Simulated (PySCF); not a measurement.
Isomers of C3H4O. All species are isolated molecules in the gas phase. One relaxed conformer stands for each flexible species; it need not be the lowest. Strings in code marks are SMILES.

The dipole moment from two functionals at the same geometries (B3LYP-D3(BJ)/def2-TZVP), both in PySCF: PBE-D3(BJ)/def2-TZVP and B3LYP-D3(BJ)/def2-TZVP. B3LYP has the VWN-RPA correlation part, as in Gaussian. 

| species | B3LYP-D3(BJ)/def2-TZVP (D) |
|---|---|
| `C1[C@@H]2O[C@H]12` | 2.41 |
| `C(C)#CO` | 1.53 |
| `C#COC` | 2.02 |
| `CC1=CO1` | 2.69 |

Task: What does PBE-D3(BJ)/def2-TZVP give for each?

Result: 
- `C1[C@@H]2O[C@H]12`: 2.24
- `C(C)#CO`: 1.50
- `C#COC`: 2.00
- `CC1=CO1`: 2.53
Over these rows, drawn at random from the members with no instability flagged (it was tested for open shells, ions and some series alone), PBE minus B3LYP-D3(BJ): mean -0.10 D, from -0.17 D to -0.02 D.
